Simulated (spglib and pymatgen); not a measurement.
**Rb2NaEuCl6: a form to analyse**

```
Rb2NaEuCl6
1.0
    0.00000     5.45898     5.45898
    5.45898     0.00000     5.45898
    5.45898     5.45898     0.00000
Rb Na Eu Cl
2 1 1 6
Direct
  0.75000   0.75000   0.75000
  0.25000   0.25000   0.25000
  0.50000   0.50000   0.50000
  0.00000   0.00000   0.00000
  0.75208   0.24792   0.24792
  0.24792   0.75208   0.75208
  0.24792   0.75208   0.24792
  0.75208   0.24792   0.75208
  0.24792   0.24792   0.75208
  0.75208   0.75208   0.24792
```

Question: Give the reciprocal lattice vectors (with 2π) and the volume of the Brillouin zone.

Answer: rows in 1/Å:
```
-0.5755   0.5755   0.5755
 0.5755  -0.5755   0.5755
 0.5755   0.5755  -0.5755
```

Zone volume 0.7624 Å⁻³.

Question: Reduce the Γ-centred 5×5×5 Monkhorst–Pack mesh by symmetry and time reversal: how many points are left?

Answer: 10 of 125.

The structure is the DFT-relaxed one (GGA, GGA+U or r2SCAN) of Materials Project entry mp-1114020. Worked out with spglib and pymatgen to 0.01 Å.
